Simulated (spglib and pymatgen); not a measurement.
# Mn₂SiS₄ in Pnma

```cif
data_Mn8S16Si4
_chemical_formula_sum 'Mn8 Si4 S16'
_space_group_name_H-M_alt 'Pnma'
_space_group_IT_number 62
_space_group_name_Hall '-P 2ac 2n'
_cell_length_a 12.69735
_cell_length_b 7.42623
_cell_length_c 5.93587
_cell_angle_alpha 90.000
_cell_angle_beta 90.000
_cell_angle_gamma 90.000
loop_
_atom_site_label
_atom_site_type_symbol
_atom_site_symmetry_multiplicity
_atom_site_Wyckoff_symbol
_atom_site_fract_x
_atom_site_fract_y
_atom_site_fract_z
_atom_site_occupancy
Mn1 Mn 4 c 0.23116 0.25000 0.50835 1
Mn2 Mn 4 a 0.00000 0.00000 0.00000 1
Si1 Si 4 c 0.41011 0.25000 0.09240 1
S1 S 8 d 0.33341 0.02422 0.24507 1
S2 S 4 c 0.09233 0.75000 0.23785 1
S3 S 4 c 0.06493 0.25000 0.26310 1
```

### Question
How many optical modes are there at Γ, of which symmetry, and which show in IR and Raman spectra?

### Answer
Point group mmm, 28 atoms in the primitive cell, 84 modes. Γ = 11Ag + 7B1g + 11B2g + 7B3g + 10Au + 14B1u + 10B2u + 14B3u. Acoustic: B1u + B2u + B3u. IR active: 13B1u + 9B2u + 13B3u. Raman active: 11Ag + 7B1g + 11B2g + 7B3g. Silent: 10Au. (Labels as in phonopy's character tables, standard setting.)

Coordinates from mp-5056 of the Materials Project (computed, not measured). Worked out with spglib and pymatgen to 0.01 Å.
